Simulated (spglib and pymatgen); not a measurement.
```
CELL_PARAMETERS angstrom
     -1.98601     1.98601     5.44975
      1.98601    -1.98601     5.44975
      1.98601     1.98601    -5.44975
ATOMIC_POSITIONS crystal
  Yb 0.00000 0.00000 0.00000
  Mn 0.75000 0.25000 0.50000
  Mn 0.25000 0.75000 0.50000
  Ge 0.62173 0.62173 0.00000
  Ge 0.37827 0.37827 0.00000
```

### Question
Convert this structure to an XYZ file.

### Answer

```xyz
5
Lattice="-1.9860 1.9860 5.4498 1.9860 -1.9860 5.4498 1.9860 1.9860 -5.4498" Properties=species:S:1:pos:R:3 pbc="T T T"
Yb     0.0000     0.0000     0.0000
Mn     0.0000     1.9860     2.7249
Mn     1.9860     0.0000     2.7249
Ge     0.0000     0.0000     6.7766
Ge     0.0000     0.0000     4.1230
```

Structure: Materials Project mp-20670, relaxed with DFT. By spglib and pymatgen, symprec 0.01 Å.
